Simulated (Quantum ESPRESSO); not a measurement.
Cs$_{2}$KInI$_{6}$, space group Fm-3m (No. 225):

```
Cs2InKI6
1.0
    0.00000     6.33857     6.33857
    6.33857     0.00000     6.33857
    6.33857     6.33857     0.00000
K Cs In I
1 2 1 6
Direct
  0.50000   0.50000   0.50000
  0.75000   0.75000   0.75000
  0.25000   0.25000   0.25000
  0.00000   0.00000   0.00000
  0.76770   0.23230   0.23230
  0.23230   0.76770   0.76770
  0.23230   0.76770   0.23230
  0.76770   0.23230   0.76770
  0.23230   0.23230   0.76770
  0.76770   0.76770   0.23230
```
Geometry: a computed entry of the Materials Project; it was not checked against measured cells. It is Cs2KInI6 in Fm-3m; whether this form has been observed was not checked. Stability against distortions was not tested.

| site | Wyckoff letter | site symmetry |
|---|---|---|
| K | b | m-3m |
| Cs | c | -43m |
| In | a | m-3m |
| I | e | 4mm |

Cores are frozen. I had no test against all-electron runs. Spin–orbit coupling is left out, a limit on I.

Question: Where does symmetry force the field gradient to vanish or to be axial, and what does the PAW reconstruction of the field gradient on a scalar-relativistic PBE ground state (a modified build of Quantum ESPRESSO, JTH datasets) give?

Answer: 
```json
[
 {"site": "K", "by symmetry": "vanishes (cubic site)", "Vzz (a.u.)": "0", "η_Q": "–"},
 {"site": "Cs", "by symmetry": "vanishes (cubic site)", "Vzz (a.u.)": "0", "η_Q": "–"},
 {"site": "In", "by symmetry": "vanishes (cubic site)", "Vzz (a.u.)": "0", "η_Q": "–"},
 {"site": "I", "by symmetry": "axial, η = 0 (an axis of order 3 or more)", "Vzz (a.u.)": "4.173", "η_Q": "0.00"}
]
```
